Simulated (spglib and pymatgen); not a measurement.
```cif
data_Al6Ce6Co45
_chemical_formula_sum 'Ce6 Al6 Co45'
_space_group_name_H-M_alt 'R-3m :H'
_space_group_IT_number 166
_space_group_name_Hall '-R 3 2"'
_cell_length_a 8.34254
_cell_length_b 8.34254
_cell_length_c 12.30284
_cell_angle_alpha 90.000
_cell_angle_beta 90.000
_cell_angle_gamma 120.000
loop_
_atom_site_label
_atom_site_type_symbol
_atom_site_symmetry_multiplicity
_atom_site_Wyckoff_symbol
_atom_site_fract_x
_atom_site_fract_y
_atom_site_fract_z
_atom_site_occupancy
Ce1 Ce 6 c 0.00000 0.00000 0.35429 1
Al1 Al 6 c 0.00000 0.00000 0.10555 1
Co1 Co 18 f 0.00000 0.28596 0.00000 1
Co2 Co 18 h 0.50071 0.00142 0.14810 1
Co3 Co 9 d 0.50000 0.50000 0.50000 1
```

### Question
How many optical modes are there at Γ, of which symmetry, and which show in IR and Raman spectra?

### Answer
Point group -3m, 19 atoms in the primitive cell, 57 modes. Γ = 5A1g + 3A2g + 8Eg + 3A1u + 8A2u + 11Eu. Acoustic: A2u + Eu. IR active: 7A2u + 10Eu. Raman active: 5A1g + 8Eg. Silent: 3A2g + 3A1u. (Labels as in phonopy's character tables, standard setting.)

Coordinates from mp-16484 of the Materials Project (computed, not measured). Analysis: spglib and pymatgen, 0.01 Å.
